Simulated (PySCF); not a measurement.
Gas-phase reaction: 2 Se(CH₃)₂ = CSe₂ + 3 CH₄

Computed with PySCF (xtb for GFN2) and rigid-rotor harmonic-oscillator thermochemistry at 1 bar. † marks an energy on the PBE0/def2-TZVP geometry and frequencies; other levels use their own. CCSD(T) freezes the core. 6-31G* has spherical d functions here. All species are closed-shell singlets. B3LYP is the form with VWN-RPA correlation. Se: all electrons, no relativistic terms. CCSD(T) isn't extrapolated to the basis-set limit; its ΔH°(298 K) is -25.6 kJ in def2-SVP and 15.3 kJ in def2-TZVPP. The harmonic model lacks anharmonicity and excited electronic states, which grow with temperature; levels with a mode under 35 cm⁻¹ are left out. Internal rotation in Se(CH₃)₂ is treated as a harmonic vibration of one conformer, which makes the entropy rough.

| level | ΔE electronic, kJ | ΔH°(298 K), kJ | ΔS°(298 K), J/K | ΔG°(600 K), kJ |
|---|---|---|---|---|
| B3LYP/6-31G* | -5 | -19 | 219 | -150 |
| B3LYP/def2-TZVP† | -9 | -24 | 221 | -155 |
| BLYP/def2-TZVP† | -49 | -64 | 221 | -196 |
| CCSD(T)/def2-TZVPP† | 30 | 15 | 221 | -116 |
| GFN2-xTB | 20 | 18 | 220 | -113 |
| HF/6-31G* | 49 | 30 | 224 | -105 |
| PBE/def2-TZVP† | 6 | -9 | 221 | -140 |
| PBE0/def2-SVP† | 42 | 27 | 221 | -104 |
| r2SCAN/def2-TZVP† | 11 | -4 | 221 | -135 |
ΔH° is lowest at BLYP/def2-TZVP† and highest at HF/6-31G*. No reference value is set beside these.
